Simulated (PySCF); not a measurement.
BCl2H3O2Si.

```xyz
9

Si    -0.4013    -0.5100     0.2856
Cl    -0.8171     1.1330     1.5334
Cl    -1.6097    -0.3881    -1.4020
B      1.5544    -0.2661    -0.1991
O      2.2095     0.8588     0.1851
O      2.1842    -1.2248    -0.9167
H     -0.8069    -1.7297     1.0278
H      1.6527     1.4619     0.7002
H      3.1060    -0.9964    -1.1125
```

Geometry optimised at B3LYP-D3(BJ)/def2-SVP. This is a generated structure with no PubChem entry under its InChIKey; it may be hypothetical. One conformer was computed; it need not be the lowest.

Calculation: HF/pcSseg-1 (PySCF). Non-relativistic, no solvent.

Computed absolute GIAO shielding of each atom: isotropic value and principal components (ppm):
| atom | σ(iso) | σ11 | σ22 | σ33 | span |
|---|---|---|---|---|---|
| Si1 | 383.3 | 361.3 | 384.9 | 403.6 | 42.3 |
| Cl2 | 961.8 | 822.9 | 1007.4 | 1055.1 | 232.2 |
| Cl3 | 970.9 | 831.5 | 1012.6 | 1068.7 | 237.1 |
| B4 | 84.6 | 70.9 | 78.1 | 104.6 | 33.7 |
| O5 | 203.0 | 53.3 | 258.3 | 297.4 | 244.0 |
| O6 | 226.5 | 109.2 | 272.9 | 297.4 | 188.3 |
| H7 | 26.4 | 22.6 | 24.5 | 32.2 | 9.6 |
| H8 | 26.0 | 17.2 | 25.6 | 35.2 | 18.1 |
| H9 | 27.1 | 20.2 | 22.6 | 38.4 | 18.2 |
